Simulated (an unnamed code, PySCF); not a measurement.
System: SiF$_{3}$, net charge 1, singlet state. SMILES of the parent species: F[Si](F)F
Geometry: optimised at B3LYP-D3(BJ)/def2-TZVP (unnamed code).

Unscaled harmonic wavenumbers (cm⁻¹) in rising order, each level at the stationary point that it reaches from this structure (no distance between atoms moves by over 0.3 Å); the order of modes can differ between levels, and a negative number is imaginary. B3LYP-D3(BJ)/def2-TZVP (PySCF, at the structure above): 308, 308, 346, 851, 1187, 1187.

HF/6-31G* (unnamed code): 337, 337, 376, 916, 1282, 1282. Zero-point energy 6.5 against 6.0 kcal/mol; where all levels lie over 400 cm⁻¹, the wavenumbers are on average 1.079 times those of B3LYP-D3(BJ)/def2-TZVP.

B3LYP/6-31G* (unnamed code): 313, 313, 340, 843, 1195, 1195. Zero-point energy 6.0 against 6.0 kcal/mol; where all levels lie over 400 cm⁻¹, the wavenumbers are on average 1.002 times those of B3LYP-D3(BJ)/def2-TZVP.
